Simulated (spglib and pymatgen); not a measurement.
Simulated powder pattern, Fe Kα, λ = 1.93735 Å (kinematic, ideal powder, no thermal factors, no anomalous dispersion; the 14 strongest lines at most, above 1 %, up to 2θ = 90°):

```csv
2θ (°),I/Imax (%)
19.41,89
28.10,47
29.47,28
32.29,20
35.56,100
36.45,30
37.06,58
38.56,23
44.11,20
44.97,31
45.56,22
54.99,26
56.94,22
65.43,21
```

Pick the candidate that matches the pattern.
A) Te6IrBr3, R-3c, hexagonal axes (No. 167), a = b = 15.0590 Å, c = 9.9057 Å, α = β = 90.00°, γ = 120.00°
B) NbTeBr3, P2/c (No. 13), a = 6.8657 Å, b = 7.4040 Å, c = 12.7667 Å, α = γ = 90.00°, β = 97.75°
C) Hg2TeBr3, P2₁/c (No. 14), a = 7.6697 Å, b = 10.1701 Å, c = 11.9309 Å, α = γ = 90.00°, β = 122.91°
D) Te6RhBr3, R-3c, hexagonal axes (No. 167), a = b = 15.0862 Å, c = 9.8695 Å, α = β = 90.00°, γ = 120.00°

C, Hg2TeBr3, P2₁/c (No. 14), a = 7.6697 Å, b = 10.1701 Å, c = 11.9309 Å, α = γ = 90.00°, β = 122.91°

Other candidates: NbTeBr3, DFT-relaxed, Materials Project mp-28038; Te6RhBr3, DFT-relaxed, Materials Project mp-1205332; Te6IrBr3, DFT-relaxed, Materials Project mp-1188957.

Structure: Materials Project mp-570125, relaxed with DFT. (spglib and pymatgen; tolerance 0.01 Å.)
